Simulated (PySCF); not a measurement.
Constitutional and geometric isomers with formula C2H5B. Gas-phase values, no solvent. One relaxed conformer stands for each flexible species; it need not be the lowest. Strings in code marks are SMILES.

The HOMO–LUMO gap from two functionals at the same geometries (PBE0-D4/def2-TZVP), both in PySCF: PBE-D3(BJ)/def2-TZVP and B3LYP-D3(BJ)/def2-TZVP. B3LYP has the VWN-RPA correlation part, as in Gaussian. 

| species | B3LYP-D3(BJ)/def2-TZVP (eV) |
|---|---|
| `C1CB1` | 5.68 |
| `[H]/B=C/C` | 4.49 |
| `C(B)=C` | 5.97 |
| `C=BC` | 5.06 |

Question: What does PBE-D3(BJ)/def2-TZVP give for each?

Answer: 
- `C1CB1`: 3.80
- `[H]/B=C/C`: 2.85
- `C(B)=C`: 4.39
- `C=BC`: 3.40
Over these rows, drawn at random from the members with no instability flagged (it was tested for open shells, ions and some series alone), PBE minus B3LYP-D3(BJ): mean -1.69 eV, from -1.88 eV to -1.58 eV.
